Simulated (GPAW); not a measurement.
Band structure of Ti2H (P1, 6 atoms in the cell).

```
CELL_PARAMETERS angstrom
      4.22920     0.00000     0.00000
      0.00000     4.22920     0.00000
      0.00000     0.00000     4.22920
ATOMIC_POSITIONS crystal
  Ti 0.25500 0.74848 0.25423
  Ti 0.74771 0.75199 0.74684
  Ti 0.74368 0.25479 0.25198
  Ti 0.24889 0.25135 0.74758
  H  0.00196 0.00233 0.99603
  H  0.50277 0.49106 0.50333
```

Computed with PBEsol, GPAW PAW datasets PBEsol (made by gpaw-setup) (plane waves; GPAW).

Settings: mode = pw; ecut = 800 eV; xc = PBEsol; kpts = 5 5 5; mesh shift (steps) = 0 0 0; occupations.name = fermi-dirac; occupations.width = 0.1 eV; nbands = -10; convergence.density = 1e-05 e/electron; symmetry.symmorphic = false; symmetry.tolerance = 0.0005; maxiter = 120; bandpath_npoints = 40.

The starting cell comes from a database of computed structures (which also holds hypothetical and non-ambient phases and stackings), without a prior relaxation at this level. Its atoms were displaced at random from the sites of space group no. 224. Spin polarisation is off.

Levels in eV from the Fermi level, bands 22 to 29:
| point | 22 | 23 | 24 | 25 | 26 | 27 | 28 | 29 |
|---|---|---|---|---|---|---|---|---|
| Γ | -2.52 | -1.51 | -1.51 | 0.60 | 0.61 | 0.62 | 2.18 | 2.20 |
| X | -1.53 | -0.53 | -0.51 | -0.38 | -0.35 | 0.83 | 0.97 | 1.42 |
| M | -0.92 | -0.39 | -0.35 | -0.27 | -0.19 | -0.04 | -0.03 | 1.41 |
| R | 0.26 | 0.28 | 0.29 | 0.35 | 0.35 | 0.37 | 0.60 | 0.60 |

Bands cross the Fermi level along this path, so the cell is metallic at this level.
